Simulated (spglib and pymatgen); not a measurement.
PrMgRh in Pnma

```cif
data_Mg4Pr4Rh4
_chemical_formula_sum 'Pr4 Mg4 Rh4'
_space_group_name_H-M_alt 'Pnma'
_space_group_IT_number 62
_space_group_name_Hall '-P 2ac 2n'
_cell_length_a 7.27442
_cell_length_b 4.16515
_cell_length_c 8.74188
_cell_angle_alpha 90.000
_cell_angle_beta 90.000
_cell_angle_gamma 90.000
loop_
_space_group_symop_operation_xyz
  'x, y, z'
  '-x, -y, -z'
  '-x+1/2, -y, z+1/2'
  'x+1/2, y, -z+1/2'
  'x+1/2, -y+1/2, -z+1/2'
  '-x+1/2, y+1/2, z+1/2'
  '-x, y+1/2, -z'
  'x, -y+1/2, z'
loop_
_atom_site_label
_atom_site_type_symbol
_atom_site_symmetry_multiplicity
_atom_site_Wyckoff_symbol
_atom_site_fract_x
_atom_site_fract_y
_atom_site_fract_z
_atom_site_occupancy
Pr1 Pr 4 c 0.03847 0.25000 0.32056 1
Mg1 Mg 4 c 0.13266 0.25000 0.94380 1
Rh1 Rh 4 c 0.24700 0.75000 0.12596 1
```

How many optical modes are there at Γ, of which symmetry, and which show in IR and Raman spectra?

Point group mmm, 12 atoms in the primitive cell, 36 modes. Γ = 6Ag + 3B1g + 6B2g + 3B3g + 3Au + 6B1u + 3B2u + 6B3u. Acoustic: B1u + B2u + B3u. IR active: 5B1u + 2B2u + 5B3u. Raman active: 6Ag + 3B1g + 6B2g + 3B3g. Silent: 3Au. (Labels as in phonopy's character tables, standard setting.)

The structure is the DFT-relaxed one (GGA, GGA+U or r2SCAN) of Materials Project entry mp-16646. By spglib and pymatgen, symprec 0.01 Å.
